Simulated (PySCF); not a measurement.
Gas-phase reaction: 2 SbI₃ + 3 Cl₂ = Sb₂ + 6 ICl

Computed with PySCF (xtb for GFN2) and rigid-rotor harmonic-oscillator thermochemistry at 1 bar. † marks an energy on the PBE0/def2-TZVP geometry and frequencies; other levels use their own. CCSD(T) freezes the core. All species are closed-shell singlets. I, Sb: scalar-relativistic def2 core potential, no spin-orbit coupling. CCSD(T) isn't extrapolated to the basis-set limit.

ωB97X-V/def2-TZVP† gives ΔH°(298 K) = 462 kJ.

### Question
What do CCSD(T)/def2-TZVPP†, LDA/def2-TZVP†, GFN2-xTB give?

### Answer
CCSD(T)/def2-TZVPP†: 405 kJ; LDA/def2-TZVP†: 508 kJ; GFN2-xTB: 630 kJ. For scale, ΔH°(298 K) is 462 kJ at this level, 455 kJ at ωB97M-V/def2-TZVP†, and runs from 374 to 630 kJ over the 17 levels computed.
